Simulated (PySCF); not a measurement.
Gas-phase reaction: 5 SiO2 + 2 H3SiOH → 4 SiO(OH)2 + 3 Si

Computed with PySCF and rigid-rotor harmonic-oscillator thermochemistry at 1 bar. † marks an energy on the PBE0/def2-TZVP geometry and frequencies. MP2 freezes the core. Open shells (unrestricted): Si (multiplicity 3); the rest are closed-shell singlets. Spin-orbit splitting is ignored; it lowers the true energy and changes the entropy of Si. H3SiOH, SiO(OH)2: computed as isolated molecules; such fragments, hydroxides, amides, oligomers or adducts are transient or little studied in the gas. MP2 isn't extrapolated to the basis-set limit.

BLYP/def2-TZVP† gives ΔH°(298 K) = 259 kJ.

### Question
What do PBE/def2-TZVP†, LDA/def2-TZVP†, MP2/def2-TZVPP† give?

### Answer
PBE/def2-TZVP†: 192 kJ; LDA/def2-TZVP†: 153 kJ; MP2/def2-TZVPP†: 147 kJ. For scale, ΔH°(298 K) is 259 kJ at this level, 76 kJ at ωB97M-V/def2-TZVP†, and runs from -390 to 1430 kJ over the 20 levels computed.
